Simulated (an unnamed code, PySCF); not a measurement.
The pair A = PH3 (SMILES P) (first 4 atoms), B = C3H4 (SMILES C=C=C); geometry from B3LYP-D3(BJ)/def2-TZVP.
(charge 0, multiplicity 1):
```json
[
 {"atom": "P", "x (Å)": "-0.0502", "y (Å)": "0.2501", "z (Å)": "0.3096"},
 {"atom": "H", "x (Å)": "0.8528", "y (Å)": "-0.8328", "z (Å)": "0.4467"},
 {"atom": "H", "x (Å)": "-1.1962", "y (Å)": "-0.5625", "z (Å)": "0.4921"},
 {"atom": "H", "x (Å)": "-0.0945", "y (Å)": "0.1531", "z (Å)": "-1.1067"},
 {"atom": "C", "x (Å)": "0.1483", "y (Å)": "1.3047", "z (Å)": "3.9898"},
 {"atom": "C", "x (Å)": "-0.0094", "y (Å)": "0.0236", "z (Å)": "3.8381"},
 {"atom": "C", "x (Å)": "-0.1680", "y (Å)": "-1.2573", "z (Å)": "3.6764"},
 {"atom": "H", "x (Å)": "0.2153", "y (Å)": "1.9611", "z (Å)": "3.1300"},
 {"atom": "H", "x (Å)": "0.2167", "y (Å)": "1.7503", "z (Å)": "4.9756"},
 {"atom": "H", "x (Å)": "-1.1562", "y (Å)": "-1.6994", "z (Å)": "3.6203"},
 {"atom": "H", "x (Å)": "0.6822", "y (Å)": "-1.9247", "z (Å)": "3.5945"}
]
```

Rows in 6-31G* carry no dispersion term and start afresh at each structure (6-31G* with six Cartesian d functions). MP2/6-31G* freezes PySCF's default core.

The values were computed with the unnamed code (Gaussian basis) for Hartree–Fock, density functionals and correlated methods; PySCF for 6-31G* rows.

Total energies (hartree), monomers frozen at their geometry in the pair:

```json
[
 {"structure": "AB", "HF/6-31G*": "-458.3079431", "HF/aug-cc-pV(D+d)Z": "-458.3533700", "MP2/6-31G*": "-458.7877143"},
 {"structure": "A in the pair's basis", "HF/6-31G*": "-342.4476084", "HF/aug-cc-pV(D+d)Z": "-342.4777154", "MP2/6-31G*": "-342.5521859"},
 {"structure": "B in the pair's basis", "HF/6-31G*": "-115.8617282", "HF/aug-cc-pV(D+d)Z": "-115.8770856", "MP2/6-31G*": "-116.2350956"},
 {"structure": "A", "HF/6-31G*": "-342.4474680", "HF/aug-cc-pV(D+d)Z": "-342.4775495", "MP2/6-31G*": "-342.5516256"},
 {"structure": "B", "HF/6-31G*": "-115.8608383", "HF/aug-cc-pV(D+d)Z": "-115.8768483", "MP2/6-31G*": "-116.2336851"}
]
```

Question: Work out the interaction energy without and with the counterpoise correction, and the superposition error, for each level.

Answer: 
E(AB) − E(A) − E(B), times 627.509 kcal/mol, with the monomers in their own basis and then in the pair's basis:
- HF/6-31G*: 0.23 uncorrected, 0.87 corrected; the monomers gain 0.65 kcal/mol from borrowed functions
- HF/aug-cc-pV(D+d)Z: 0.64 uncorrected, 0.90 corrected; the monomers gain 0.25 kcal/mol from borrowed functions
- MP2/6-31G*: -1.51 uncorrected, -0.27 corrected; the monomers gain 1.24 kcal/mol from borrowed functions

The unnamed code is a first-principles code.
